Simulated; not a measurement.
F3Si, SMILES F[Si](F)F, multiplicity 2.

The structure is a stationary point at r2SCAN-D4/def2-TZVP. The isomer is the one that the SMILES or the coordinates give; other isomers of the formula were not compared.

Two levels are set side by side: PBE/def2-SVPD and CAM-B3LYP/def2-SVPD. Energy differences of separate SCF runs at the same geometry; the states with an electron removed or added have multiplicity 1 and 1. Differences are taken from unrounded values.

| quantity | PBE |
|---|---|
| vertical ionisation energy (eV) | 10.57 |
| vertical electron affinity (eV) | 1.56 |

Task: These are the PBE values. What does CAM-B3LYP give? (An estimate is asked for; the answer gives what the named calculation found.)

Result: 
```json
[
 {"quantity": "vertical ionisation energy (eV)", "CAM-B3LYP": "10.97", "PBE minus CAM-B3LYP": "-0.40"},
 {"quantity": "vertical electron affinity (eV)", "CAM-B3LYP": "1.71", "PBE minus CAM-B3LYP": "-0.14"}
]
```
